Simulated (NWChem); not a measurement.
System: C3H6OSi; SMILES [SiH2]1CC(O1)=C

```xyz
11

C      0.1131     2.2005     0.0000
C      0.0005     0.8733     0.0000
C     -1.2282    -0.0289     0.0000
Si     0.0734    -1.3898     0.0000
O      1.0730     0.0006     0.0000
H     -0.7805     2.8252     0.0000
H      1.0968     2.6732     0.0000
H     -1.8583     0.0731     0.8958
H     -1.8583     0.0731    -0.8958
H      0.2378    -2.2309     1.2183
H      0.2378    -2.2309    -1.2183
```
Atoms are numbered in this order, from 1.

Computed with NWChem. Pople sets run with spherical d functions. Structure relaxed at the PBE0/def2-SVP level.

For level KT2/6-31G*:

```yaml
highest occupied level (eV): -5.06
orbital gap (eV): 4.04
dipole (D): 2.09
```

Question: Estimate the same quantities for level PBE0/6-31G*.

Answer: The highest occupied level (eV) is -6.27, the orbital gap (eV) comes out as 6.21 and the dipole (D) is 2.24.
